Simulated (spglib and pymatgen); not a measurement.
# LiMgAsO4 structure problem

Space group Pnma (No. 62); a = 10.579 Å, b = 6.051 Å, c = 4.947 Å, α = β = γ = 90.00°

```csv
atom,site,symmetry,x,y,z
Li,4a,-1,0.0000,0.0000,0.0000
Mg,4c,.m.,0.2252,0.7500,0.4939
As,4c,.m.,0.0943,0.2500,0.4349
O,8d,1,0.1711,0.0310,0.2783
O,4c,.m.,0.0981,0.2500,0.7801
O,4c,.m.,0.4450,0.2500,0.2035
```

Primitive lattice vectors (Å):
```
10.5793   0.0000   0.0000
 0.0000   6.0508   0.0000
 0.0000   0.0000   4.9466
```

Question: Compute the reciprocal basis b1, b2, b3 (a_i·b_j = 2π δ_ij).

Answer: rows in 1/Å:
```
0.5939  0.0000  0.0000
0.0000  1.0384  0.0000
0.0000  0.0000  1.2702
```

Zone volume 0.7834 Å⁻³.

Question: How many irreducible k-points remain of a Γ-centred 3×6×7 mesh, with time reversal?

Answer: 32 of 126.

Structure: Materials Project mp-8870, relaxed with DFT. By spglib and pymatgen, symprec 0.01 Å.
